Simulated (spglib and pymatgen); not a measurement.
# Sr₂CdWO₆: a form to analyse

```
Sr2CdWO6
1.0
    5.73054     0.00000     0.00000
    0.00000     5.86024     0.00000
   -5.73062     0.00000     8.13826
Sr Cd W O
4 2 2 12
Cartesian
  2.92026   0.26060   2.02171
 -2.92035   5.59964   6.11656
 -0.05503   3.19072   2.04742
  0.05495   2.66952   6.09084
 -0.00004   0.00000   4.06913
  2.86527   2.93012   0.00000
 -2.86531   2.93012   4.06913
  0.00000   0.00000   0.00000
 -1.81834   4.50330   3.68061
  1.81825   1.35694   4.45765
  4.68357   1.57318   0.38852
 -4.68365   4.28706   7.74974
 -1.31342   1.83607   3.75052
  1.31334   4.02417   4.38774
  4.17865   4.76619   0.31861
 -4.17873   1.09405   7.81965
  0.47372   5.69873   1.85731
 -0.47381   0.16151   6.28095
  2.39150   2.76861   2.21182
 -2.39159   3.09163   5.92645
```

Question: Give the reciprocal lattice vectors (with 2π) and the volume of the Brillouin zone.

Answer: rows in 1/Å:
```
1.0964  0.0000  0.7721
0.0000  1.0722  0.0000
0.0000  0.0000  0.7721
```

Zone volume 0.9076 Å⁻³.

Question: Reduce the Γ-centred 9×8×6 Monkhorst–Pack mesh by symmetry and time reversal: how many points are left?

Answer: 140 of 432.

Coordinates from mp-19014 of the Materials Project (computed, not measured). Worked out with spglib and pymatgen to 0.01 Å.
